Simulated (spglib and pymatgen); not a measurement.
Simulated powder pattern, Cu Kα, λ = 1.54184 Å (kinematic, ideal powder, no thermal factors, no anomalous dispersion; the 14 strongest lines at most, above 1 %, up to 2θ = 90°):

```
2θ (°)  I/Imax (%)
------  ----------
13.85           42
15.16           60
17.33           43
18.03           96
19.80           63
22.87           74
23.08           60
26.04           71
26.43          100
28.08           51
28.38           57
30.43           53
30.59           92
46.18           92
```

Problem. To which candidate does the pattern belong?
A) Cs8Tl8O, R-3, hexagonal axes (No. 148), a = b = 9.0817 Å, c = 31.9028 Å, α = β = 90.00°, γ = 120.00°
B) CsTlI4, P2₁/c (No. 14), a = 7.6548 Å, b = 19.4686 Å, c = 8.8445 Å, α = γ = 90.00°, β = 105.70°
C) CsTlBr4, P2₁2₁2₁ (No. 19), a = 6.8432 Å, b = 7.7070 Å, c = 17.9398 Å, α = β = γ = 90.00°
D) CsTlF4, Pbcm (No. 57), a = 6.5644 Å, b = 8.4582 Å, c = 8.5416 Å, α = β = γ = 90.00°

Solution. C, CsTlBr4, P2₁2₁2₁ (No. 19), a = 6.8432 Å, b = 7.7070 Å, c = 17.9398 Å, α = β = γ = 90.00°

Other candidates: CsTlI4, DFT-relaxed, Materials Project mp-28332; Cs8Tl8O, DFT-relaxed, Materials Project mp-561017; CsTlF4, DFT-relaxed, Materials Project mp-1541564.

Coordinates from mp-573702 of the Materials Project (computed, not measured). By spglib and pymatgen, symprec 0.01 Å.
